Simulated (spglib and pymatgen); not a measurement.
A powder of Fe₃Ni₂ is tetragonal.

Simulated powder pattern, Cu Kα, λ = 1.54184 Å (kinematic, ideal powder, no thermal factors, no anomalous dispersion; the 18 strongest lines at most, above 1 %, up to 2θ = 90°):

| 2θ (°) | I/Imax (%) |
|---|---|
| 4.86 | 1.1 |
| 43.93 | 100 |
| 50.19 | 16 |
| 51.67 | 30 |
| 74.90 | 17 |
| 76.09 | 8.5 |
| 89.96 | 10 |

Q: Index the lines and give the lattice centring and cell parameters.

A: Centring P, a = 2.502 Å, b = 2.502 Å, c = 18.177 Å, α = 90.00°, β = 90.00°, γ = 90.00°. Lines: 4.86° (001), 43.93° (105), 50.19° (0 0 10), 51.67° (110), 74.90° (1 1 10), 76.09° (200), 89.96° (1 0 15). The structure behind the pattern has space group P4/mmm (No. 123); the lines alone need not fix it.

Structure: Materials Project mp-1225009, relaxed with DFT. Worked out with spglib and pymatgen to 0.01 Å.
